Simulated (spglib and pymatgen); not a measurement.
Simulated powder pattern, Co Kα, λ = 1.79026 Å (kinematic, ideal powder, no thermal factors, no anomalous dispersion; the 14 strongest lines at most, above 1 %, up to 2θ = 90°):

```tsv
2θ (°)	I/Imax (%)
26.09	21
43.25	71
51.21	100
53.67	13
62.83	1.2
69.22	5.2
79.34	27
85.24	32
```

Which structure gives this pattern?
A) Er(NiGe)2, I4/mmm (No. 139), a = b = 4.0142 Å, c = 9.6903 Å, α = β = γ = 90.00°
B) ErNi4Au, F-43m (No. 216), a = b = c = 6.8693 Å, α = β = γ = 90.00°
C) NiSn2Au, P-3m1 (No. 164), a = b = 4.1239 Å, c = 5.3125 Å, α = β = 90.00°, γ = 120.00°

B, ErNi4Au, F-43m (No. 216), a = b = c = 6.8693 Å, α = β = γ = 90.00°

Other candidates: NiSn2Au, DFT-relaxed, Materials Project mp-1206638; Er(NiGe)2, DFT-relaxed, Materials Project mp-4865.

Coordinates from mp-1025001 of the Materials Project (computed, not measured). By spglib and pymatgen, symprec 0.01 Å.
